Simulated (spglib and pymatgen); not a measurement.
Simulated powder pattern, Co Kα, λ = 1.79026 Å (kinematic, ideal powder, no thermal factors, no anomalous dispersion; the 14 strongest lines at most, above 1 %, up to 2θ = 90°):

```tsv
2θ (°)	I/Imax (%)
20.40	4.8
29.01	100
35.73	22
41.49	36
46.66	7.9
51.42	33
60.12	19
64.19	5.4
68.12	24
71.94	4.5
75.69	5.3
83.00	24
```

Q: Pick the candidate that matches the pattern.
A) CsMn(CN)3, Fm-3m (No. 225), a = b = c = 10.1087 Å, α = β = γ = 90.00°
B) CsCSN, Pnma (No. 62), a = 8.1294 Å, b = 6.4396 Å, c = 8.5098 Å, α = β = γ = 90.00°
C) CsCNO, Ima2 (No. 46), a = 8.0917 Å, b = 6.6672 Å, c = 6.6852 Å, α = β = γ = 90.00°

A: A, CsMn(CN)3, Fm-3m (No. 225), a = b = c = 10.1087 Å, α = β = γ = 90.00°

Other candidates: CsCNO, DFT-relaxed, Materials Project mp-1225916; CsCSN, DFT-relaxed, Materials Project mp-614311.

Structure: Materials Project mp-863692, relaxed with DFT. (spglib and pymatgen; tolerance 0.01 Å.)
